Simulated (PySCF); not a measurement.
Gas-phase reaction: 3 (CH₃)₂SiH₂ + C₃H₆ (cyclic) = 3 (CH₃)₃SiH

Computed with PySCF (xtb for GFN2) and rigid-rotor harmonic-oscillator thermochemistry at 1 bar. † marks an energy on the PBE0/def2-TZVP geometry and frequencies; other levels use their own. MP2 freezes the core. All species are closed-shell singlets. B3LYP is the form with VWN-RPA correlation. MP2 isn't extrapolated to the basis-set limit; its ΔH°(298 K) is -212.9 kJ in def2-SVP and -242.0 kJ in def2-TZVPP. The harmonic model lacks anharmonicity and excited electronic states, which grow with temperature; levels with a mode under 35 cm⁻¹ are left out. Internal rotation in (CH₃)₂SiH₂, (CH₃)₃SiH is treated as a harmonic vibration of one conformer, which makes the entropy rough.

ΔH° and ΔS° at 298 K: B3LYP/def2-TZVP† -216 kJ, -134 J/K; GFN2-xTB -29 kJ, -120 J/K; MP2/def2-TZVPP† -242 kJ, -134 J/K.

Problem. With the heat capacities included, give log10 K (1 bar) at 500, 600, 800, 1000, 1800 K from B3LYP/def2-TZVP†, GFN2-xTB, MP2/def2-TZVPP†.

Solution. 
| T (K) | B3LYP/def2-TZVP† | GFN2-xTB | MP2/def2-TZVPP† |
|---|---|---|---|
| 500 | 15.7 | -3.1 | 18.4 |
| 600 | 12.1 | -3.6 | 14.3 |
| 800 | 7.5 | -4.1 | 9.2 |
| 1000 | 4.8 | -4.3 | 6.2 |
| 1800 | 0.2 | -4.7 | 0.9 |
